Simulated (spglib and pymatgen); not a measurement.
Space group Pnma (No. 62); a = 12.084 Å, b = 8.692 Å, c = 7.908 Å, α = 90.00°, β = 90.00°, γ = 90.00°

```csv
atom,site,symmetry,x,y,z
Ho,8d,1,0.0668,0.5380,0.1786
Ho,4c,.m.,0.1920,0.2500,0.8720
Ho,4c,.m.,0.2953,0.2500,0.3410
Ho,4c,.m.,0.0008,0.2500,0.4550
Ni,4c,.m.,0.0112,0.2500,0.0740
Sb,8d,1,0.1734,0.0074,0.5666
```

Q: Which reflections appear in the electron diffraction pattern down [011]?

A: one of each Friedel pair, out to 0.53 1/Å (kinematic intensities, thin crystal, no double diffraction; above 0.5 % of the strongest):

```csv
hkl,g (1/Å),d (Å),I (%)
200,0.166,6.042,1.6
400,0.331,3.021,12
0 2 -2,0.342,2.925,3.2
1 2 -2,0.352,2.843,100
1 -2 2,0.352,2.843,100
4 1 -1,0.373,2.684,5.1
4 -1 1,0.373,2.684,5.1
2 2 -2,0.380,2.632,63
2 -2 2,0.380,2.632,63
4 2 -2,0.476,2.101,8.0
4 -2 2,0.476,2.101,8.0
600,0.497,2.014,24
0 3 -3,0.513,1.950,2.0
6 1 -1,0.525,1.904,1.1
6 -1 1,0.525,1.904,1.1
```

Coordinates from mp-640383 of the Materials Project (computed, not measured). Analysis: spglib and pymatgen, 0.01 Å.
